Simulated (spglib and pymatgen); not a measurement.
## SrZn₅: one structure

Here is the system:

```xyz
6
Lattice="5.4863 0.0000 0.0000 -2.7431 4.7513 0.0000 0.0000 0.0000 4.1986" Properties=species:S:1:pos:R:3 pbc="T T T"
Sr     0.0000     0.0000     0.0000
Zn     2.7431     1.5838     0.0000
Zn     0.0000     3.1675     0.0000
Zn     2.7431     0.0000     2.0993
Zn     1.3716     2.3756     2.0993
Zn    -1.3716     2.3756     2.0993
```

Determine the space group and list the independent atoms.

Hexagonal, point group 6/mmm, Pearson symbol hP6; the primitive cell holds 6 atoms. Sites, in one of the equivalent choices of origin:

Space group P6/mmm (No. 191); a = b = 5.486 Å, c = 4.199 Å, α = β = 90.00°, γ = 120.00°

| atom | site | symmetry | x | y | z |
|---|---|---|---|---|---|
| Sr | 1a | 6/mmm | 0.0000 | 0.0000 | 0.0000 |
| Zn | 2c | -6m2 | 0.3333 | 0.6667 | 0.0000 |
| Zn | 3g | mmm | 0.5000 | 0.5000 | 0.5000 |

The structure is the DFT-relaxed one (GGA, GGA+U or r2SCAN) of Materials Project entry mp-638. By spglib and pymatgen, symprec 0.01 Å.
